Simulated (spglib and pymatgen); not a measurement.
Input:

```
CELL_PARAMETERS angstrom
     -2.71225     4.55438     4.59204
      2.71225    -4.55438     4.59204
      2.71225     4.55438    -4.59204
ATOMIC_POSITIONS crystal
  Y  0.00000 0.00000 0.00000
  In 0.33766 0.00000 0.33766
  In 0.66234 0.00000 0.66234
  In 0.34217 0.34217 0.00000
  In 0.65783 0.65783 0.00000
  In 0.81857 0.31857 0.50000
  In 0.18143 0.68143 0.50000
  Cu 0.00000 0.50000 0.00000
  Cu 0.50000 0.00000 0.00000
  Cu 0.00000 0.00000 0.50000
  Cu 0.50000 0.50000 0.50000
  Cu 0.76244 0.50000 0.26244
  Cu 0.23756 0.50000 0.73756
```

**Question.** Find the space group, the conventional cell and the occupied Wyckoff positions.

**Answer.** Orthorhombic, point group mmm, Pearson symbol oI26; the primitive cell holds 13 atoms. Sites, in one of the equivalent choices of origin:

Space group Immm (No. 71); a = 5.4245 Å, b = 9.1088 Å, c = 9.1841 Å, α = 90.00°, β = 90.00°, γ = 90.00°

| atom | site | symmetry | x | y | z |
|---|---|---|---|---|---|
| Y | 2a | mmm | 0.0000 | 0.0000 | 0.0000 |
| In | 4g | m2m | 0.0000 | 0.3377 | 0.0000 |
| In | 4i | mm2 | 0.0000 | 0.0000 | 0.3422 |
| In | 4j | mm2 | 0.5000 | 0.0000 | 0.1814 |
| Cu | 8k | -1 | 0.2500 | 0.2500 | 0.2500 |
| Cu | 4h | m2m | 0.5000 | 0.2376 | 0.0000 |

The structure is the DFT-relaxed one (GGA, GGA+U or r2SCAN) of Materials Project entry mp-1216275. (spglib and pymatgen; tolerance 0.01 Å.)
